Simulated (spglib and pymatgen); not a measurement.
Space group I4/mmm (No. 139); a = b = 3.8988 Å, c = 10.7878 Å, α = β = γ = 90.00°

| atom | site | symmetry | x | y | z |
|---|---|---|---|---|---|
| La | 2a | 4/mmm | 0.0000 | 0.0000 | 0.0000 |
| B | 4e | 4mm | 0.0000 | 0.0000 | 0.3622 |
| Pt | 4d | -4m2 | 0.0000 | 0.5000 | 0.2500 |
| C | 2b | 4/mmm | 0.0000 | 0.0000 | 0.5000 |

**Question.** List all atoms of the conventional cell.

**Answer.** 12 atoms, in fractional coordinates:

| atom | x | y | z |
|---|---|---|---|
| La | 0.0000 | 0.0000 | 0.0000 |
| La | 0.5000 | 0.5000 | 0.5000 |
| B | 0.0000 | 0.0000 | 0.3622 |
| B | 0.0000 | 0.0000 | 0.6378 |
| B | 0.5000 | 0.5000 | 0.1378 |
| B | 0.5000 | 0.5000 | 0.8622 |
| Pt | 0.0000 | 0.5000 | 0.2500 |
| Pt | 0.0000 | 0.5000 | 0.7500 |
| Pt | 0.5000 | 0.0000 | 0.2500 |
| Pt | 0.5000 | 0.0000 | 0.7500 |
| C | 0.0000 | 0.0000 | 0.5000 |
| C | 0.5000 | 0.5000 | 0.0000 |

Coordinates from mp-9219 of the Materials Project (computed, not measured). Analysis: spglib and pymatgen, 0.01 Å.
